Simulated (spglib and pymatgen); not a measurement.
**Yb₂TeO₆: a form to analyse**

Space group P321 (No. 150); a = b = 9.329 Å, c = 5.257 Å, α = β = 90.00°, γ = 120.00°

```tsv
atom	site	symmetry	x	y	z
Yb	3f	.2.	0.7160	0.7160	0.5000
Yb	3e	.2.	0.0000	0.6296	0.0000
Te	2d	3..	0.3333	0.6667	0.4914
Te	1a	32.	0.0000	0.0000	0.0000
O	6g	1	0.2484	0.4681	0.2899
O	6g	1	0.5542	0.1367	0.2973
O	6g	1	0.1970	0.1140	0.2066
```

Q: Which lines does a powder of this crystal give with Cu Kα radiation (λ = 1.54184 Å)?

A: Simulated powder pattern, Cu Kα, λ = 1.54184 Å (kinematic, ideal powder, no thermal factors, no anomalous dispersion; the 30 strongest lines at most, above 1 %, up to 2θ = 90°):

| 2θ (°) | I/Imax (%) | hkl |
|---|---|---|
| 20.15 | 3.9 | (0 1 -1 1)+(1 0 -1 1) |
| 25.53 | 100 | (1 1 -2 1) |
| 27.85 | 32 | (2 0 -2 1)+(0 2 -2 1) |
| 29.25 | 15 | (2 1 -3 0) |
| 33.27 | 39 | (3 0 -3 0) |
| 33.95 | 15 | (1 2 -3 1)+(2 1 -3 1) |
| 34.11 | 15 | (0002) |
| 40.25 | 4.4 | (3 1 -4 0) |
| 42.40 | 15 | (2 2 -4 1) |
| 45.53 | 11 | (1 2 -3 2)+(2 1 -3 2) |
| 48.39 | 42 | (0 3 -3 2)+(3 0 -3 2) |
| 49.15 | 4.0 | (3 2 -5 0) |
| 52.34 | 21 | (2 3 -5 1)+(3 2 -5 1) |
| 54.93 | 11 | (1 4 -5 1)+(4 1 -5 1) |
| 56.06 | 12 | (1 1 -2 3) |
| 57.31 | 4.6 | (2 0 -2 3)+(0 2 -2 3) |
| 59.45 | 7.0 | (3 3 -6 0) |
| 59.88 | 7.4 | (5 0 -5 1)+(0 5 -5 1) |
| 60.65 | 5.3 | (4 2 -6 0) |
| 64.18 | 4.3 | (5 1 -6 0) |
| 66.77 | 4.4 | (2 2 -4 3) |
| 66.89 | 5.7 | (5 1 -6 1)+(1 5 -6 1) |
| 70.35 | 4.0 | (3 3 -6 2) |
| 71.45 | 5.3 | (2 4 -6 2)+(4 2 -6 2) |
| 74.51 | 6.7 | (2 3 -5 3)+(3 2 -5 3) |
| 74.72 | 6.2 | (1 5 -6 2)+(5 1 -6 2) |
| 76.67 | 4.1 | (4 1 -5 3)+(1 4 -5 3) |
| 81.48 | 7.3 | (3 0 -3 4)+(0 3 -3 4) |
| 86.29 | 6.6 | (5 3 -8 1)+(3 5 -8 1) |
| 89.42 | 5.4 | (2 6 -8 1)+(6 2 -8 1) |

Coordinates from mp-8504 of the Materials Project (computed, not measured). (spglib and pymatgen; tolerance 0.01 Å.)
